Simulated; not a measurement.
dichlorodifluoromethane (CCl$_{2}$F$_{2}$), singlet, geometry from GFN2-xTB. Base run: PBE/STO-3G run with an electronic-structure code.

The input:
Input for the program:
```yaml
crystal:
  periodic: [false, false, false]
  atoms:
    - {symbol: F, position_ang: [-0.07568153, -1.18441871, -1.00793111]}
    - {symbol: C, position_ang: [-0.02772612, -0.33888056, 0.01794289]}
    - {symbol: F, position_ang: [-0.10865886, -1.06866927, 1.12722657]}
    - {symbol: Cl, position_ang: [-1.40522901, 0.77404077, -0.06366532]}
    - {symbol: Cl, position_ang: [1.51260667, 0.53837542, -0.00582389]}
basis:
  gaussian:
    orbitals: STO-3G
hamiltonian:
  xc: pbe
```

The bond that is stretched is that between atoms 1 and 2. A test that says stable can miss a lower solution.

Variants of this job, named by their change:

| change | ΔE vs base (kcal/mol) | <S^2> | stability test says |
|---|---|---|---|
| base | 0.000 | 0.000 | minimum (restricted orbitals) |
| spin_polarized = on; lower_state_search = off | 0.000 | 0.000 | undecided (no full test) |
| spin_polarized = on; lower_state_search = standard | 0.000 | 0.000 | minimum |
| bond × 1.25 | 17.22 | 0.000 | minimum (restricted orbitals) |
| spin_polarized = on; lower_state_search = off; bond × 1.25 | 17.22 | 0.000 | undecided (no full test) |
| spin_polarized = on; lower_state_search = standard; bond × 1.25 | 17.22 | 0.000 | minimum |
| bond × 1.5 | 61.10 | 0.000 | minimum (restricted orbitals) |
| spin_polarized = on; lower_state_search = off; bond × 1.5 | 61.10 | 0.000 | undecided (no full test) |
| spin_polarized = on; lower_state_search = standard; bond × 1.5 | 61.10 | 0.000 | minimum |
| bond × 1.8 | 103.3 | 0.000 | minimum (restricted orbitals) |
| spin_polarized = on; lower_state_search = off; bond × 1.8 | 103.3 | 0.000 | undecided (no full test) |
| spin_polarized = on; lower_state_search = standard; bond × 1.8 | 98.7 | 0.462 | minimum |
| bond × 2.2 | 134.1 | 0.000 | minimum (restricted orbitals) |
| spin_polarized = on; lower_state_search = off; bond × 2.2 | 134.1 | 0.000 | undecided (no full test) |
| spin_polarized = on; lower_state_search = standard; bond × 2.2 | 114.1 | 0.949 | minimum |
| bond × 3.0 | 149.0 | 0.000 | minimum (restricted orbitals) |
| spin_polarized = on; lower_state_search = off; bond × 3.0 | 116.1 | 1.001 | undecided (no full test) |
| spin_polarized = on; lower_state_search = standard; bond × 3.0 | 116.1 | 1.001 | minimum |

Where a bond breaks into two radicals, a solution with restricted orbitals usually stops being the lowest and lies too high; an unrestricted one lies lower at the price of spin contamination, which <S^2> shows.
